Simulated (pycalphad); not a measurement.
An equivalent pycalphad script:

```python
from pycalphad import Database, equilibrium, calculate, variables as v
import numpy as np
db = Database('COST507.tdb')
comps = ['AL', 'ZR', 'VA']
phases = ['AL2ZR', 'AL2ZR3', 'AL3ZR', 'AL3ZR2', 'AL3ZR5', 'AL4ZR5', 'ALZR', 'ALZR2', 'ALZR3', 'BCC_A2', 'FCC_A1', 'HCP_A3', 'LIQUID', 'OMEGA']
eq = equilibrium(db, comps, phases, {v.X('ZR'): 0.29, v.T: np.arange(2350, 499, -50), v.P: 101325, v.N: 1}, output=['HM', 'SM'])
```

All values are pycalphad results on the COST 507 light-alloy database (1999) (1 atm), not direct measurements. These are 1990s assessments: newer ones move some temperatures and phases. Phase fractions are per mole of atoms. Diffusion is slow at the low end, where real alloys seldom reach equilibrium.

Results at three of the temperatures:

```
T = 1250.00 K, P = 101325 Pa, N = 1 mol of atoms
G = -95957 J/mol, H = -14468 J/mol, S = 65.19 J/(mol K)  (SER reference)
chemical potentials (J/mol): Al -79136, Zr -137138
phase             fraction      x(Al)      x(Zr)
AL3ZR               0.5200     0.7500     0.2500
AL2ZR               0.4800     0.6667     0.3333
```

```
T = 1200.00 K, P = 101325 Pa, N = 1 mol of atoms
G = -92730 J/mol, H = -16105 J/mol, S = 63.85 J/(mol K)  (SER reference)
chemical potentials (J/mol): Al -75870, Zr -134009
phase             fraction      x(Al)      x(Zr)
AL3ZR               0.5200     0.7500     0.2500
AL2ZR               0.4800     0.6667     0.3333
```

```
T = 1000.00 K, P = 101325 Pa, N = 1 mol of atoms
G = -80537 J/mol, H = -22641 J/mol, S = 57.90 J/(mol K)  (SER reference)
chemical potentials (J/mol): Al -63505, Zr -122235
phase             fraction      x(Al)      x(Zr)
AL3ZR               0.5200     0.7500     0.2500
AL2ZR               0.4800     0.6667     0.3333
```

Changes of the phase set, refined by bisection:

```csv
T (K),phases above,phases below
1895.7,liquid,AL2ZR + liquid
1887.9,AL2ZR + liquid,AL2ZR + AL3ZR
```

Database names, with the compositions (at.%) that they take in these runs: AL3ZR: Al 75 Zr 25; AL2ZR: Al 67 Zr 33.
